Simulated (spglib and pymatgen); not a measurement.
## Cs2LiCl3 structure problem

Space group Cmcm (No. 63); a = 4.274 Å, b = 23.461 Å, c = 7.890 Å, α = β = γ = 90.00°

| atom | site | symmetry | x | y | z |
|---|---|---|---|---|---|
| Cs | 4c | m2m | 0.0000 | 0.0030 | 0.2500 |
| Cs | 4c | m2m | 0.0000 | 0.1782 | 0.7500 |
| Li | 4c | m2m | 0.0000 | 0.6478 | 0.2500 |
| Cl | 4c | m2m | 0.0000 | 0.2019 | 0.2500 |
| Cl | 8f | m.. | 0.0000 | 0.5885 | 0.0022 |

List the strongest reflections for Cu Kα radiation (λ = 1.54184 Å).

Simulated powder pattern, Cu Kα, λ = 1.54184 Å (kinematic, ideal powder, no thermal factors, no anomalous dispersion; the 30 strongest lines at most, above 1 %, up to 2θ = 90°):

```csv
2θ (°),I/Imax (%),hkl
7.54,22,(020)
13.53,23,(021)
18.85,23,(041)
21.13,30,(110)
22.54,40,(002)
22.74,26,(060)
23.98,18,(111)
27.24,23,(042)
28.24,100,(150)
30.48,15,(151)+(080)
31.09,90,(112)
32.23,68,(062)
33.99,12,(170)
35.90,8.4,(171)
36.43,35,(152)
38.37,11,(0 10 0)
40.10,8.2,(0 10 1)
42.29,20,(200)
46.01,15,(004)
47.65,7.9,(1 11 0)
48.45,10,(202)
48.55,7.2,(260)
51.04,7.2,(242)
53.33,31,(1 11 2)
54.16,29,(262)
54.87,28,(154)
64.27,11,(204)
70.38,7.8,(312)
85.60,8.3,(3 11 2)
86.86,7.9,(354)
```

Structure: Materials Project mp-571390, relaxed with DFT. (spglib and pymatgen; tolerance 0.01 Å.)
